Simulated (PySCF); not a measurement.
Gas-phase reaction: 2 MoO₃ + 4 Cl → 2 MoO₂Cl₂ + O₂

Energies from PySCF, thermal terms from the rigid-rotor harmonic-oscillator model, ideal gas at 1 bar. S°(298 K) at PBE0/def2-TZVP differs from the NASA 1993 table for MoO₃ (+7 J/mol/K); whether the harmonic model or the table's entry is off was not settled. † marks an energy on the PBE0/def2-TZVP geometry and frequencies. MP2 and CCSD(T) freeze the core. Open shells (unrestricted): Cl (multiplicity 2, electronic degeneracy 6), O₂ (multiplicity 3); the rest are closed-shell singlets. Spin-orbit splitting is ignored; it lowers the true energy and changes the entropy of Cl. Mo: scalar-relativistic def2 core potential, no spin-orbit coupling. MP2 isn't extrapolated to the basis-set limit; its ΔH°(298 K) is -1013.9 kJ in def2-SVP and -1065.1 kJ in def2-TZVPP. CCSD(T) isn't extrapolated to the basis-set limit; its ΔH°(298 K) is -993.0 kJ in def2-SVP and -1027.9 kJ in def2-TZVPP. The harmonic model lacks anharmonicity and excited electronic states, which grow with temperature; levels with a mode under 35 cm⁻¹ are left out. Strong static correlation: MoO₃. Soft modes under 120 cm⁻¹ make the harmonic entropy rough for MoO₂Cl₂. Warning, large T1 diagnostic: MoO₂Cl₂, MoO₃ (CCSD(T)/def2-TZVPP†).

ΔH° and ΔS° at 298 K: CCSD(T)/def2-TZVPP† -1028 kJ, -359 J/K; HF/def2-TZVP† -890 kJ, -359 J/K; MP2/def2-TZVPP† -1065 kJ, -359 J/K; PBE0/def2-QZVP† -1105 kJ, -359 J/K; r2SCAN/def2-TZVP† -1125 kJ, -359 J/K.

**Question.** With the heat capacities included, give log10 K (1 bar) at 500, 600, 1400, 1600, 1800 K from CCSD(T)/def2-TZVPP†, HF/def2-TZVP†, MP2/def2-TZVPP†, PBE0/def2-QZVP†, r2SCAN/def2-TZVP†.

**Answer.** 
```
T (K)  CCSD(T)/def2-TZVPP†  HF/def2-TZVP†  MP2/def2-TZVPP†  PBE0/def2-QZVP†  r2SCAN/def2-TZVP†
-----  -------------------  -------------  ---------------  ---------------  -----------------
500                   88.6           74.2             92.5             96.7               98.7
600                   70.7           58.7             74.0             77.5               79.1
1400                  19.6           14.5             21.0             22.5               23.2
1600                  14.8           10.3             16.0             17.4               18.0
1800                  11.1            7.1             12.2             13.4               13.9
```
